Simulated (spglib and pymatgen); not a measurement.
```cif
data_Au4Tl8
_chemical_formula_sum 'Tl8 Au4'
_space_group_name_H-M_alt 'I4/mcm'
_space_group_IT_number 140
_space_group_name_Hall '-I 4 2c'
_cell_length_a 7.68279
_cell_length_b 7.68279
_cell_length_c 5.42357
_cell_angle_alpha 90.000
_cell_angle_beta 90.000
_cell_angle_gamma 90.000
loop_
_atom_site_label
_atom_site_type_symbol
_atom_site_symmetry_multiplicity
_atom_site_Wyckoff_symbol
_atom_site_fract_x
_atom_site_fract_y
_atom_site_fract_z
_atom_site_occupancy
Tl1 Tl 8 h 0.15084 0.34916 0.00000 1
Au1 Au 4 c 0.00000 0.00000 0.00000 1
```

Do the factor-group analysis of the Γ-point phonons.

Point group 4/mmm, 6 atoms in the primitive cell, 18 modes. Γ = A1g + A2g + B1g + B2g + Eg + A1u + 2A2u + B1u + 4Eu. Acoustic: A2u + Eu. IR active: A2u + 3Eu. Raman active: A1g + B1g + B2g + Eg. Silent: A2g + A1u + B1u. (Labels as in phonopy's character tables, standard setting.)

Structure: Materials Project mp-755435, relaxed with DFT. Analysis: spglib and pymatgen, 0.01 Å.
